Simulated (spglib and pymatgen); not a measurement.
Simulated powder pattern, Co Kα, λ = 1.79026 Å (kinematic, ideal powder, no thermal factors, no anomalous dispersion; the 14 strongest lines at most, above 1 %, up to 2θ = 90°):

```json
[
 {"2θ (°)": "15.67", "I/Imax (%)": "30"},
 {"2θ (°)": "34.33", "I/Imax (%)": "100"},
 {"2θ (°)": "34.68", "I/Imax (%)": "40"},
 {"2θ (°)": "40.31", "I/Imax (%)": "37"},
 {"2θ (°)": "40.94", "I/Imax (%)": "41"},
 {"2θ (°)": "41.02", "I/Imax (%)": "46"},
 {"2θ (°)": "46.95", "I/Imax (%)": "14"},
 {"2θ (°)": "48.87", "I/Imax (%)": "26"},
 {"2θ (°)": "49.40", "I/Imax (%)": "14"},
 {"2θ (°)": "60.52", "I/Imax (%)": "16"},
 {"2θ (°)": "65.63", "I/Imax (%)": "16"},
 {"2θ (°)": "65.92", "I/Imax (%)": "17"},
 {"2θ (°)": "71.99", "I/Imax (%)": "14"},
 {"2θ (°)": "76.45", "I/Imax (%)": "19"}
]
```

Task: Which structure gives this pattern?
A. CaAl2SiO6, Cc (No. 9), a = 9.7516 Å, b = 8.7187 Å, c = 5.3247 Å, α = γ = 90.00°, β = 106.03°
B. CaAl2SiO6, C2 (No. 5), a = 9.7211 Å, b = 8.7215 Å, c = 5.3371 Å, α = γ = 90.00°, β = 106.08°
C. CaCo(SiO3)2, C2/c (No. 15), a = 9.9286 Å, b = 9.0386 Å, c = 5.3204 Å, α = γ = 90.00°, β = 105.78°
D. CaAl2(SiO4)2, P-3c1 (No. 165), a = b = 5.1522 Å, c = 14.9897 Å, α = β = 90.00°, γ = 120.00°

Result: C, CaCo(SiO3)2, C2/c (No. 15), a = 9.9286 Å, b = 9.0386 Å, c = 5.3204 Å, α = γ = 90.00°, β = 105.78°

Other candidates: CaAl2(SiO4)2, DFT-relaxed, Materials Project mp-1227323; CaAl2SiO6, DFT-relaxed, Materials Project mp-1019587; CaAl2SiO6, DFT-relaxed, Materials Project mp-1019586.

Coordinates from mp-18894 of the Materials Project (computed, not measured). (spglib and pymatgen; tolerance 0.01 Å.)
